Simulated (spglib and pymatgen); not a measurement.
K2TeBr6 in P4/mnc

Space group P4/mnc (No. 128); a = 7.456 Å, b = 7.456 Å, c = 11.141 Å, α = 90.00°, β = 90.00°, γ = 90.00°

| atom | site | symmetry | x | y | z |
|---|---|---|---|---|---|
| K | 4d | 2.22 | 0.0000 | 0.5000 | 0.2500 |
| Te | 2a | 4/m.. | 0.0000 | 0.0000 | 0.0000 |
| Br | 8h | m.. | 0.1959 | 0.3071 | 0.0000 |
| Br | 4e | 4.. | 0.0000 | 0.0000 | 0.2446 |

Generate every atomic position in the conventional cell.

18 atoms, in fractional coordinates:

```
atom       x       y       z
----  ------  ------  ------
K     0.0000  0.5000  0.2500
K     0.0000  0.5000  0.7500
K     0.5000  0.0000  0.2500
K     0.5000  0.0000  0.7500
Te    0.0000  0.0000  0.0000
Te    0.5000  0.5000  0.5000
Br    0.1929  0.3041  0.5000
Br    0.1959  0.3071  0.0000
Br    0.3041  0.8071  0.5000
Br    0.3071  0.8041  0.0000
Br    0.6929  0.1959  0.0000
Br    0.6959  0.1929  0.5000
Br    0.8041  0.6929  0.0000
Br    0.8071  0.6959  0.5000
Br    0.0000  0.0000  0.2446
Br    0.0000  0.0000  0.7554
Br    0.5000  0.5000  0.2554
Br    0.5000  0.5000  0.7446
```

Structure: Materials Project mp-23411, relaxed with DFT. Analysis: spglib and pymatgen, 0.01 Å.
